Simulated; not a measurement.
trifluoroiodomethane (CF3I), singlet, geometry from GFN2-xTB (core potentials on I); CAM-B3LYP/def2-SVPD.

The program was given this input:
Input for the program:
```yaml
crystal:
  periodic: [false, false, false]
  atoms:
    - {symbol: F, position_ang: [-1.65491589, 1.20189775, -0.24263013]}
    - {symbol: C, position_ang: [-1.18201408, -0.01524134, -0.04227756]}
    - {symbol: F, position_ang: [-1.68102810, -0.47403226, 1.09160987]}
    - {symbol: F, position_ang: [-1.60120824, -0.79152698, -1.02556880]}
    - {symbol: I, position_ang: [0.97219726, 0.01253588, 0.03477296]}
basis:
  gaussian:
    orbitals: def2-SVPD
hamiltonian:
  xc: cam_b3lyp
```

The log (banner, timings and long lists left out):

```
Functional definition: CAM-B3LYP
1145 factors; their error is unknown
385 factors; integrals over basis functions are off by at most 3.7e-5 eV
mean field evaluation 1: about -17276.1416 eV, gradient 4.5e1 eV
mean field evaluation 2: about -17274.0681 eV, gradient 6.0e1 eV
mean field evaluation 4: about -17279.4247 eV, gradient 8.1e-1 eV
mean field evaluation 8: about -17279.5408 eV, gradient 1.6e-1 eV
mean field evaluation 16: about -17279.5409 eV, gradient 2.3e-5 eV
mean field -17279.54085633 eV, -635.0114139768 hartree, gradient 2.3e-5 eV, S^2 0.000000; 0 other end points of the search recorded, 0 dependent functions left out
reference -17279.54098506 eV, -635.0114187073 hartree; 29, 29 occupied and 95, 95 virtual orbitals, 1145 factors
Total energy: -17279.54098506 eV, -635.0114187073 hartree
```
